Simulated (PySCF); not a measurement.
Gas-phase reaction: CH₃SH + HCN ⇌ CS + NH + CH₄

Method: PySCF energies plus ideal-gas RRHO corrections (1 bar). † marks an energy on the PBE0/def2-TZVP geometry and frequencies; other levels use their own. 6-31G* has spherical d functions here. Open shells (unrestricted): NH (multiplicity 3); the rest are closed-shell singlets. The harmonic model lacks anharmonicity and excited electronic states, which grow with temperature; levels with a mode under 35 cm⁻¹ are left out. Internal rotation in CH₃SH is treated as a harmonic vibration of one conformer, which makes the entropy rough.

ΔH° and ΔS° at 298 K: HF/6-31G* 291 kJ, 125 J/K; HF/def2-TZVP† 296 kJ, 123 J/K; PBE0/def2-SVP† 467 kJ, 123 J/K; LDA/def2-TZVP† 562 kJ, 123 J/K.

Q: With the heat capacities included, give log10 K (1 bar) at 500, 800, 1200, 1800, 2500 K from HF/6-31G*, HF/def2-TZVP†, PBE0/def2-SVP†, LDA/def2-TZVP†.

A: 
| T (K) | HF/6-31G* | HF/def2-TZVP† | PBE0/def2-SVP† | LDA/def2-TZVP† |
|---|---|---|---|---|
| 500 | -23.8 | -24.4 | -42.3 | -52.3 |
| 800 | -12.4 | -12.8 | -24.0 | -30.3 |
| 1200 | -6.1 | -6.5 | -13.9 | -18.1 |
| 1800 | -2.0 | -2.3 | -7.3 | -10.0 |
| 2500 | 0.3 | 0.0 | -3.6 | -5.6 |
